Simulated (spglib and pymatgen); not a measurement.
**Li₂MnGeO₄ structure problem**

The cell below is in an arbitrary setting: basis, origin, orientation and order of atoms are not standard.

```
CELL_PARAMETERS angstrom
     -3.46970    -3.98935     3.81289
     -4.07241    -0.18656     7.24320
     -4.66310     1.58900    -2.58085
ATOMIC_POSITIONS crystal
  Ge 0.63391 0.05756 0.06500
  Ge 0.63391 0.55756 0.42100
  Li 0.38931 0.55256 0.91100
  Li 0.88851 0.05256 0.57500
  Li 0.88851 0.55256 0.91100
  Li 0.38931 0.05256 0.57500
  Mn 0.14131 0.05016 0.07360
  Mn 0.14131 0.55016 0.41240
  O  0.73511 0.45636 0.11260
  O  0.28791 0.40356 0.06000
  O  0.73511 0.95636 0.37340
  O  0.52811 0.43986 0.57060
  O  0.97511 0.43986 0.57060
  O  0.28791 0.90356 0.42600
  O  0.97511 0.93986 0.91540
  O  0.52811 0.93986 0.91540
```

Q: Determine the space group and list the independent atoms.

A: Orthorhombic, point group mm2, Pearson symbol oP16; the primitive cell holds 16 atoms. Sites, in one of the equivalent choices of origin:

Space group Pmn2₁ (No. 31); a = 6.519 Å, b = 5.561 Å, c = 5.157 Å, α = β = γ = 90.00°

| atom | site | symmetry | x | y | z |
|---|---|---|---|---|---|
| Li | 4b | 1 | 0.2496 | 0.1680 | 0.0026 |
| Mn | 2a | m.. | 0.0000 | 0.3306 | 0.5002 |
| Ge | 2a | m.. | 0.0000 | 0.6780 | 0.0076 |
| O | 2a | m.. | 0.0000 | 0.3696 | 0.9064 |
| O | 2a | m.. | 0.0000 | 0.6830 | 0.3536 |
| O | 4b | 1 | 0.2765 | 0.1724 | 0.3899 |

Coordinates from mp-1210796 of the Materials Project (computed, not measured). (spglib and pymatgen; tolerance 0.01 Å.)
